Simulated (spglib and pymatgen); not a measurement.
Data:

```yaml
crystal:
  lattice:
    - [-1.50727, 1.52141, 6.19036]
    - [1.50727, -1.52141, 6.19036]
    - [1.50727, 1.52141, -6.19036]
  atoms:
    - { symbol: Co, position: [0.81444, 0.81444, 0.00000] }
    - { symbol: Co, position: [0.18556, 0.18556, 0.00000] }
    - { symbol: B, position: [0.42514, 0.92514, 0.50000] }
    - { symbol: B, position: [0.57486, 0.07486, 0.50000] }
    - { symbol: B, position: [0.34773, 0.34773, 0.00000] }
    - { symbol: B, position: [0.65227, 0.65227, 0.00000] }
    - { symbol: Mo, position: [0.00000, 0.50000, 0.50000] }
```

What is the symmetry of this crystal? Give space group, standard cell and sites.

Orthorhombic, point group mmm, Pearson symbol oI14; the primitive cell holds 7 atoms. Sites, in one of the equivalent choices of origin:

Space group Immm (No. 71); a = 3.015 Å, b = 3.043 Å, c = 12.381 Å, α = β = γ = 90.00°

```csv
atom,site,symmetry,x,y,z
Co,4i,mm2,0.0000,0.0000,0.1856
B,4j,mm2,0.0000,0.5000,0.0749
B,4i,mm2,0.0000,0.0000,0.3477
Mo,2b,mmm,0.5000,0.0000,0.0000
```

Coordinates from mp-10055 of the Materials Project (computed, not measured). Worked out with spglib and pymatgen to 0.01 Å.
